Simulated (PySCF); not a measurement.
All values below come from PBE-D3(BJ)/def2-TZVP // PBE0-D3(BJ)/def2-SVP run with PySCF. Gas-phase values, no solvent. One relaxed conformer stands for a flexible species; it need not be the lowest. Excitations are Tamm–Dancoff values on a coarser integration grid. The basis has no diffuse functions, so Rydberg states are missing or too high.

Reference species (SMILES): `C[N](C)[Ga]([N](C)C)[N](C)C` (neutral, multiplicity 1).

```
Quantity                 Result
----------------------  -------
T1 excitation (TDA)     3.89 eV
S1 oscillator strength    0.000
HOMO–LUMO gap           4.02 eV
```

Changed species: `C[N](C)[Ga]([I])[N](C)C` (C–N–Ga–I torsion -16°, I–Ga–N–C torsion 161°) (1 of 3 N(CH3)2 replaced by I; the reference has 0 of 3 N(CH3)2 replaced by I).

Give the shifts of the T1 excitation (TDA), S1 oscillator strength and HOMO–LUMO gap.

the T1 excitation (TDA) falls by 0.57 eV, to 3.32 eV; the S1 oscillator strength stays essentially unchanged; the HOMO–LUMO gap drops by 0.56 eV, to 3.46 eV.
